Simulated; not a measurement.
Output of a run (abridged):

```
WARN dft: RAYON_NUM_THREADS=1 ignored (pool sized by the plan → 1); use --threads N
Pseudopotentials: kind: paw
Pseudopotential: As, paw, valence charge 15
Pseudopotential: Ga, paw, valence charge 13
Crystal: 4 atoms, lattice volume = 264.478 Å³
Basis set: ecut = 420 eV, 5207 PW (Γ), exchange–correlation on 54×80×240 points (8 copies of the dense FFT grid, shifted against one another)
Bands: 34, of which v1, the nominal top of the filled ones, is band 28 counted from 1 (27 counted from 0)
Symmetry: 4 space group operations
Space group: Pmm2 (ITA 25), of the structure as read, at distance tolerance 6.4e-5 Å
k-points: 16 of 36
Initial density: superposition of atomic densities (neutral atoms: chi_scale 0, normalization atom)
Initial wavefunctions: pseudopotential atomic-orbital guess
Eigensolver: davidson
Functional: x = pbe(κ = 0.804, μ = 0.2195149727645171), c = pbe(β = 0.06672455060314922)
SCF iter   1: F=—  HF=-17277.467594 eV  |F-HF|=—  |Δ(HF+E_count)|=         —  Δρ=2.01e-2  dr2=4.17e0  ethr=3.10e-3  p=-0.000 e·Å  D=-1.61e-6 V/Å  ΔV_dip=0.00 eV  dr2_dipole=1.55e0  V_vac-E_F(+/−)=5.60/5.60 eV  ⟨swp⟩=6.6  Hψ=2354  notcnv=0
all-band conjugate gradients solve this SCF's bands
efield: sawtooth ramp at fractional position 0.9500 (placed from the atoms, in the widest stretch of the axis that holds none …
preconditioner: auto → LDOS
SCF iter   2: F=—  HF=-17277.074157 eV  |F-HF|=—  |Δ(HF+E_count)|=   3.93e-1  Δρ=9.15e-3  dr2=5.16e-1  ethr=3.10e-3  p=0.065 e·Å  D=4.47e-2 V/Å  ΔV_dip=-0.73 eV  dr2_dipole=2.38e-2  V_vac-E_F(+/−)=4.95/5.68 eV  ⟨swp⟩=3.0  Hψ=1084  notcnv=0  defer=20
SCF iter   3: F=—  HF=-17277.089820 eV  |F-HF|=—  |Δ(HF+E_count)|=   1.57e-2  Δρ=8.15e-3  dr2=3.84e-1  ethr=9.21e-4  p=0.071 e·Å  D=4.87e-2 V/Å  ΔV_dip=-0.80 eV  dr2_dipole=1.20e-1  V_vac-E_F(+/−)=4.69/5.48 eV  ⟨swp⟩=3.1  Hψ=959  notcnv=0  defer=20
SCF iter   4: F=—  HF=-17276.964130 eV  |F-HF|=—  |Δ(HF+E_count)|=   1.26e-1  Δρ=3.21e-3  dr2=7.72e-2  ethr=6.86e-4  p=0.088 e·Å  D=6.03e-2 V/Å  ΔV_dip=-0.98 eV  dr2_dipole=1.38e-2  V_vac-E_F(+/−)=4.61/5.59 eV  ⟨swp⟩=2.1  Hψ=1029  notcnv=0  defer=22
SCF iter   5: F=—  HF=-17276.948189 eV  |F-HF|=—  |Δ(HF+E_count)|=   1.59e-2  Δρ=1.38e-3  dr2=9.21e-3  ethr=1.38e-4  p=0.106 e·Å  D=7.23e-2 V/Å  ΔV_dip=-1.18 eV  dr2_dipole=1.08e-5  V_vac-E_F(+/−)=4.43/5.61 eV  ⟨swp⟩=2.1  Hψ=815  notcnv=0  defer=22
SCF iter   6: F=—  HF=-17276.946638 eV  |F-HF|=—  |Δ(HF+E_count)|=   1.55e-3  Δρ=4.13e-4  dr2=1.25e-3  ethr=1.64e-5  p=0.109 e·Å  D=7.47e-2 V/Å  ΔV_dip=-1.22 eV  dr2_dipole=1.28e-4  V_vac-E_F(+/−)=4.41/5.62 eV  ⟨swp⟩=2.0  Hψ=731  notcnv=0  defer=22
SCF iter   7: F=—  HF=-17276.946643 eV  |F-HF|=—  |Δ(HF+E_count)|=   4.45e-6  Δρ=1.47e-4  dr2=5.48e-5  ethr=2.23e-6  p=0.111 e·Å  D=7.59e-2 V/Å  ΔV_dip=-1.24 eV  dr2_dipole=3.92e-6  V_vac-E_F(+/−)=4.39/5.63 eV  ⟨swp⟩=2.0  Hψ=970  notcnv=0  defer=22
SCF iter   8: F=—  HF=-17276.946692 eV  |F-HF|=—  |Δ(HF+E_count)|=   4.97e-5  Δρ=6.06e-5  dr2=1.57e-5  ethr=9.78e-8  p=0.111 e·Å  D=7.57e-2 V/Å  ΔV_dip=-1.23 eV  dr2_dipole=1.59e-7  V_vac-E_F(+/−)=4.40/5.63 eV  ⟨swp⟩=2.0  Hψ=991  notcnv=0  defer=22
SCF iter   9: F=—  HF=-17276.946698 eV  |F-HF|=—  |Δ(HF+E_count)|=   5.22e-6  Δρ=3.51e-5  dr2=3.26e-6  ethr=2.80e-8  p=0.110 e·Å  D=7.55e-2 V/Å  ΔV_dip=-1.23 eV  dr2_dipole=2.66e-10  V_vac-E_F(+/−)=4.40/5.63 eV  ⟨swp⟩=2.0  Hψ=811  notcnv=0  defer=22
SCF iter  10: F=—  HF=-17276.946698 eV  |F-HF|=—  |Δ(HF+E_count)|=   5.64e-7  Δρ=1.18e-5  dr2=1.19e-6  ethr=5.81e-9  p=0.110 e·Å  D=7.54e-2 V/Å  ΔV_dip=-1.23 eV  dr2_dipole=6.67e-8  V_vac-E_F(+/−)=4.40/5.63 eV  ⟨swp⟩=2.0  Hψ=969  notcnv=0  defer=22
SCF iter  11: F=—  HF=-17276.946698 eV  |F-HF|=—  |Δ(HF+E_count)|=   1.57e-7  Δρ=4.36e-6  dr2=1.19e-7  ethr=2.12e-9  p=0.110 e·Å  D=7.53e-2 V/Å  ΔV_dip=-1.23 eV  dr2_dipole=1.71e-12  V_vac-E_F(+/−)=4.40/5.63 eV  ⟨swp⟩=2.1  Hψ=635  notcnv=0  defer=22
SCF iter  12: F=-17276.946698 eV  HF=-17276.946698 eV  |F-HF|=8.56e-9  |Δ(HF+E_count)|=   1.05e-8  Δρ=1.49e-6  dr2=1.47e-8  ethr=1.79e-10  p=0.110 e·Å  D=7.53e-2 V/Å  ΔV_dip=-1.23 eV  dr2_dipole=1.08e-9  V_vac-E_F(+/−)=4.40/5.63 eV  ⟨swp⟩=11.8  [...]
WARN: efield: at this solve's end the planar-averaged density reaches 2.28e-5 e/Å³ inside the ramp window [0.8887, 0.1113] (bound 1e-5 e/Å³) …
SCF 1 converged in 12 iterations: F = -17276.946698 eV  dr2 = 1.47e-8
SCF converged after 12 iterations
Free energy (F): -17276.946698 eV
Harris-Foulkes:  -17276.946698 eV  (|F-HF|=8.56e-9)
Internal energy: -17276.929877 eV  (E = F + TS)
E sigma→0 (E₀):  -17276.938288 eV
Entropy (-TS):   -0.016821 eV (-4.205 meV/atom)
Fermi energy:    -0.611161 eV
Dipole field:    D = 0.075335 V/Å  (p = 0.110109 e·Å, saw-weighted, corrected)
Work function:   Φ+ = 4.4029 eV   Φ− = 5.6320 eV
Levels:          The Fermi level and band energies are counted from a zero that moves with the ramp; work functions are not
Vacuum region:   at the solve's end the planar-averaged density reaches 2.28e-5 e/Å³ inside the ramp window [0.8887, 0.1113] (bound 1e-5 e/Å³)
--- Per-component energies (eV) ---
  E_band       = -1097.743961
  E_kinetic    = 412.848259
  E_local      = -27834.355102  (includes V_loc(G=0)·N_el)
  E_nonlocal   = -978.583304
  E_hartree    = 14289.343995
  E_xc         = -264.541974
  E_vxc        = -254.928354  (∫ρ·V_xc dr)
  E_paw        = -8000.464064  (= ΣΔE_a)
  E_vpaw       = -1021.649302  (= ΣTr[D̂ρ^β])
  E_aug_tail   = -0.000414  (compensation charges beyond the density's cutoff)
  E_efield     = 0.004148  (sawtooth field / dipole correction)
  E_vefield    = 0.224883  (∫n·V_field dr)
  E_ewald      = 5098.818578
  E_smearing   = -0.016821  (= −TS)
  E_closure    = -0.000000  (closes the sum)
  Σ components = -17276.946698   (vs F -17276.946698, Δ=0.00e0)
--- Forces (eV/Å), atoms counted from 1 ---
  atom   1  As     0.00000000     0.00000000     0.31387415
  atom   2  As     0.00000000     0.00000000     0.43388936
  atom   3  Ga     0.00000000     0.00000000     0.03771557
  atom   4  Ga     0.00000000     0.00000000    -0.78550213
  max |Σ_I F_I| component: 2.31e-5 eV/Å
--- Band table (eV; the first three rows and the last of 16) ---
  k-point 0: bands = ["-35.8456", "-35.8375", "-35.8276", "-35.7726", "-35.7624", "-35.5328", "-35.4985", "-35.4867", "-35.3897", "-35.3838", "-15.4201", "-15.3469", "-15.3117", "-15.2929", "-15.2710", "-14.9819", "-14.9495", "-14.8818", "-14.8684", [...]
  k-point 1: bands = ["-35.8455", "-35.8375", "-35.8277", "-35.7723", "-35.7625", "-35.5327", "-35.4985", "-35.4866", "-35.3898", "-35.3836", "-15.4141", "-15.3464", "-15.3138", "-15.3116", "-15.2595", "-14.9767", "-14.9491", "-14.8966", "-14.8590", [...]
  k-point 2: bands = ["-35.8454", "-35.8375", "-35.8279", "-35.7718", "-35.7626", "-35.5325", "-35.4986", "-35.4866", "-35.3900", "-35.3831", "-15.4001", "-15.3455", "-15.3425", "-15.3180", "-15.2443", "-14.9651", "-14.9481", "-14.9206", "-14.8468", [...]
  k-point 15: bands = ["-35.8452", "-35.8379", "-35.8276", "-35.7716", "-35.7627", "-35.5319", "-35.4987", "-35.4869", "-35.3897", "-35.3838", "-15.4092", "-15.3524", "-15.3165", "-15.2923", "-15.2693", "-15.0141", "-14.9278", "-14.8802", [...]
```

The structure:

```xyz
4
Lattice="4.0266 0.0000 0.0000 -4.0266 4.0266 0.0000 0.0000 0.0000 16.3126" Properties=species:S:1:pos:R:3 pbc="T T T"
As     2.0133     0.0000     6.0000
As     0.0000     2.0133     8.8751
Ga     0.0000     0.0000    10.3126
Ga     2.0133     2.0133     7.4375
```

Question: Reconstruct the input of this run.

Answer: Other spellings and defaults could give the same log, and not every line can be read from it. The input that was run (DFT, PBE, plane waves, PAW files):

Input for the program:
```yaml
# GaAs
crystal:
  lattice:
    - [4.026551, 0.000000, 0.000000]
    - [-4.026551, 4.026551, 0.000000]
    - [0.000000, 0.000000, 16.312600]
  atoms:
    - { symbol: As, position: [0.500000, 0.000000, 0.367814] }
    - { symbol: As, position: [0.500000, 0.500000, 0.544064] }
    - { symbol: Ga, position: [0.000000, 0.000000, 0.632186] }
    - { symbol: Ga, position: [1.000000, 0.500000, 0.455936] }
basis:
  ecutwfc: 420.0
kpoints:
  mp_grid: { grid: [6, 6, 1] }
hamiltonian:
  xc: pbe
  pseudopotentials: { paw: { folder: ./paw }, kind: paw }
efield:
  axis: 3
  dipole_correction: true
scf:
  occupations: { method: gaussian, width: 0.1 }
output:
  forces: true
  eigenvalues: true
```

The starting cell comes from a database of computed structures (which also holds hypothetical and non-ambient phases and stackings), without a prior relaxation at this level. The slab is cut from that crystal, and its faces are unrelaxed. Its lattice was rescaled in the plane by a random factor within 2.5 % of one. Spin polarisation is off, though cut faces can carry moments; the slab shows no gap.

The program is an electronic-structure code.
